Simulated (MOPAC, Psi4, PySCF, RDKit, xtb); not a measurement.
Two geometries of SMILES O=CCCO (C₃H₆O₂), relaxed at B3LYP-D3(BJ)/def2-SVP with one dihedral held; other torsions can differ between them too.

Structure A

```
11

O      0.3336     1.9483    -0.0564
C      1.0219     1.0042    -0.3535
C      0.6410    -0.4462    -0.1640
C     -0.7373    -0.6897     0.4755
O     -1.6128    -1.4291    -0.3532
H      2.0361     1.1604    -0.8093
H      0.6832    -0.9440    -1.1504
H      1.4614    -0.9136     0.4123
H     -1.1695     0.2830     0.7701
H     -0.6163    -1.2839     1.3938
H     -1.9706    -0.8290    -1.0199
```

Structure B

```
11

O      0.2131     1.9208    -0.1622
C      0.9870     1.0104    -0.3358
C      0.6201    -0.4460    -0.1828
C     -0.7376    -0.6663     0.4913
O     -1.8008    -0.7200    -0.4336
H      2.0477     1.2137    -0.6404
H      0.6200    -0.9169    -1.1830
H      1.4397    -0.9361     0.3753
H     -0.8957     0.1060     1.2658
H     -0.7273    -1.6439     0.9984
H     -1.9555     0.1838    -0.7420
```

Which is lower in energy at the level DF-MP2 (frozen core)/cc-pVTZ // B3LYP-D3(BJ)/def2-SVP in Psi4, and by how much?

B is lower, by 3.12 kcal/mol (dihedral C2–C3–C4–O5: 120° in A, 90° in B).

E(B) − E(A) in kcal/mol at the other levels, on the same two geometries: MMFF94 // B3LYP-D3(BJ)/def2-SVP (RDKit) -3.13; PBE/def2-TZVP // B3LYP-D3(BJ)/def2-SVP (Psi4) -2.41; PBE-D3(BJ)/def2-TZVP // B3LYP-D3(BJ)/def2-SVP (Psi4) -2.53; HF/cc-pVTZ // B3LYP-D3(BJ)/def2-SVP (Psi4) -2.95; UFF // B3LYP-D3(BJ)/def2-SVP (RDKit) -4.16; PM6, restricted, heats of formation // B3LYP-D3(BJ)/def2-SVP (MOPAC) -0.75; PM3, restricted, heats of formation // B3LYP-D3(BJ)/def2-SVP (MOPAC) -1.52; GFN1-xTB // B3LYP-D3(BJ)/def2-SVP (xtb) -1.32; restricted B3LYP/6-31G*, spherical d // B3LYP-D3(BJ)/def2-SVP (PySCF) -2.87.
